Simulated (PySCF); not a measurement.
Precursor series Zr OH-H. Isolated molecules, 0 K electronic values unless said otherwise. One relaxed conformer stands for each flexible species; it need not be the lowest.

Calculation: B3LYP-D3(BJ)/def2-TZVP // PBE-D3(BJ)/def2-SVP (PySCF 2.14.0). All candidates: neutral, multiplicity 1. B3LYP has the VWN-RPA correlation part, as in Gaussian. 

```json
{
  "HOMO–LUMO gap": "5.80 eV",
  "LUMO": "-1.67 eV",
  "HOMO": "-7.47 eV"
}
```

### Question
Name which member has these values.
A. [Zr(H)4]
B. [Zr(OH)(H)3]
C. [Zr(OH)4]
D. [Zr(OH)2(H)2]

### Answer
D, [Zr(OH)2(H)2]. The others give [Zr(OH)4]: 7.89 eV, -0.29 eV, -8.17 eV; [Zr(OH)(H)3]: 5.77 eV, -2.08 eV, -7.85 eV; [Zr(H)4]: 5.58 eV, -2.76 eV, -8.34 eV
